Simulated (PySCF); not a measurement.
Gas-phase reaction: 4 GaBr + Ga2F6 → 6 GaF + 2 Br2

Computed with PySCF and rigid-rotor harmonic-oscillator thermochemistry at 1 bar. † marks an energy on the PBE0/def2-TZVP geometry and frequencies; other levels use their own. CCSD(T) freezes the core. 6-31G* has spherical d functions here. All species are closed-shell singlets. B3LYP is the form with VWN-RPA correlation. Br, Ga: all electrons, no relativistic terms. Ga2F6: computed as isolated molecules; such fragments, hydroxides, amides, oligomers or adducts are transient or little studied in the gas. CCSD(T) isn't extrapolated to the basis-set limit. The harmonic model lacks anharmonicity and excited electronic states, which grow with temperature; levels with a mode under 35 cm⁻¹ are left out. Soft modes under 120 cm⁻¹ make the harmonic entropy rough for Ga2F6.

| level | ΔE electronic, kJ | ΔH°(298 K), kJ | ΔS°(298 K), J/K | ΔG°(600 K), kJ |
|---|---|---|---|---|
| B3LYP/6-31G* | 697 | 683 | 422 | 433 |
| B3LYP/def2-TZVP† | 634 | 619 | 422 | 369 |
| CCSD(T)/def2-SVP† | 834 | 819 | 422 | 569 |
| M06-2X/def2-TZVP† | 805 | 790 | 422 | 540 |
| PBE/def2-SVP | 717 | 704 | 419 | 455 |
| PBE0/def2-QZVP† | 708 | 693 | 422 | 443 |
| ωB97M-V/def2-TZVP† | 707 | 693 | 422 | 443 |
ΔH° is lowest at B3LYP/def2-TZVP† and highest at CCSD(T)/def2-SVP†. No reference value is set beside these.
